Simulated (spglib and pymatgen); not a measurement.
# K2Hg6S7 in P-42₁m

Space group P-42₁m (No. 113); a = 13.9603 Å, b = 13.9603 Å, c = 4.1125 Å, α = 90.00°, β = 90.00°, γ = 90.00°

```json
[
 {"atom": "K", "site": "4e", "symmetry": "..m", "x": "0.6714", "y": "0.1714", "z": "0.2653"},
 {"atom": "Hg", "site": "4e", "symmetry": "..m", "x": "0.0978", "y": "0.5978", "z": "0.2232"},
 {"atom": "Hg", "site": "8f", "symmetry": "1", "x": "0.1590", "y": "0.0676", "z": "0.2619"},
 {"atom": "S", "site": "8f", "symmetry": "1", "x": "0.0359", "y": "0.1971", "z": "0.2471"},
 {"atom": "S", "site": "4e", "symmetry": "..m", "x": "0.3138", "y": "0.1862", "z": "0.1668"},
 {"atom": "S", "site": "2c", "symmetry": "2.mm", "x": "0.5000", "y": "0.0000", "z": "0.4362"}
]
```

Task: Decompose the zone-centre vibrations into irreducible representations and say which are IR or Raman active.

Result: Point group -42m, 30 atoms in the primitive cell, 90 modes. Γ = 13A1 + 9A2 + 9B1 + 13B2 + 23E. Acoustic: B2 + E. IR active: 12B2 + 22E. Raman active: 13A1 + 9B1 + 12B2 + 22E. Silent: 9A2. (Labels as in phonopy's character tables, standard setting.)

Coordinates from mp-1211969 of the Materials Project (computed, not measured). (spglib and pymatgen; tolerance 0.01 Å.)
